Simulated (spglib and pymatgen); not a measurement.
Li(CuO)2: a form to analyse

An unreduced description of a crystal follows.

```yaml
crystal:
  lattice:
    - [0.00000, 0.00000, 12.36555]
    - [5.67570, -5.67570, 0.00000]
    - [0.00000, 5.67570, 0.00000]
  atoms:
    - { symbol: Cu, position: [0.80922, 0.25353, 0.14747] }
    - { symbol: Cu, position: [0.45543, 0.74725, 0.64119] }
    - { symbol: Cu, position: [0.96873, 0.50149, 0.64119] }
    - { symbol: Cu, position: [0.11494, 0.24945, 0.64339] }
    - { symbol: Cu, position: [0.30922, 0.00149, 0.14747] }
    - { symbol: Cu, position: [0.80922, 0.74945, 0.64339] }
    - { symbol: Cu, position: [0.96873, 0.50149, 0.14967] }
    - { symbol: Cu, position: [0.30922, 0.00149, 0.64339] }
    - { symbol: Cu, position: [0.61494, 0.50149, 0.14747] }
    - { symbol: Cu, position: [0.95543, 0.00149, 0.14967] }
    - { symbol: Cu, position: [0.95543, 0.00149, 0.64119] }
    - { symbol: Cu, position: [0.45543, 0.25573, 0.14967] }
    - { symbol: Cu, position: [0.46873, 0.24725, 0.64119] }
    - { symbol: Cu, position: [0.46873, 0.75573, 0.14967] }
    - { symbol: Cu, position: [0.11494, 0.75353, 0.14747] }
    - { symbol: Cu, position: [0.61494, 0.50149, 0.64339] }
    - { symbol: Li, position: [0.13996, 0.75634, 0.65028] }
    - { symbol: Li, position: [0.78420, 0.74664, 0.14058] }
    - { symbol: Li, position: [0.63996, 0.00149, 0.14058] }
    - { symbol: Li, position: [0.78420, 0.25634, 0.65028] }
    - { symbol: Li, position: [0.28420, 0.50149, 0.65028] }
    - { symbol: Li, position: [0.13996, 0.24664, 0.14058] }
    - { symbol: Li, position: [0.28420, 0.50149, 0.14058] }
    - { symbol: Li, position: [0.63996, 0.00149, 0.65028] }
    - { symbol: O, position: [0.81904, 0.50149, 0.15490] }
    - { symbol: O, position: [0.61938, 0.26082, 0.65476] }
    - { symbol: O, position: [0.31904, 0.76096, 0.15490] }
    - { symbol: O, position: [0.11938, 0.50149, 0.65476] }
    - { symbol: O, position: [0.10512, 0.00149, 0.63596] }
    - { symbol: O, position: [0.31904, 0.24202, 0.63596] }
    - { symbol: O, position: [0.10512, 0.00149, 0.15490] }
    - { symbol: O, position: [0.60512, 0.74202, 0.63596] }
    - { symbol: O, position: [0.30478, 0.76082, 0.65476] }
    - { symbol: O, position: [0.11938, 0.50149, 0.13610] }
    - { symbol: O, position: [0.30478, 0.24216, 0.13610] }
    - { symbol: O, position: [0.61938, 0.74216, 0.13610] }
    - { symbol: O, position: [0.80478, 0.00149, 0.13610] }
    - { symbol: O, position: [0.81904, 0.50149, 0.63596] }
    - { symbol: O, position: [0.60512, 0.26096, 0.15490] }
    - { symbol: O, position: [0.80478, 0.00149, 0.65476] }
```

Task: Reduce this cell to its standard setting and name the space group.

Result: Tetragonal, point group 4/mmm, Pearson symbol tP40; the primitive cell holds 40 atoms. Sites, in one of the equivalent choices of origin:

Space group P4₂/nmc, origin choice 1 (No. 137); a = b = 5.676 Å, c = 12.366 Å, α = β = γ = 90.00°

| atom | site | symmetry | x | y | z |
|---|---|---|---|---|---|
| Li | 8g | .m. | 0.2549 | 0.0000 | 0.0721 |
| Cu | 8g | .m. | 0.0000 | 0.2458 | 0.2433 |
| Cu | 8g | .m. | 0.2480 | 0.0000 | 0.4029 |
| O | 8g | .m. | 0.0000 | 0.2405 | 0.3930 |
| O | 8g | .m. | 0.0000 | 0.2593 | 0.0927 |

The structure is the DFT-relaxed one (GGA, GGA+U or r2SCAN) of Materials Project entry mp-553966. (spglib and pymatgen; tolerance 0.01 Å.)
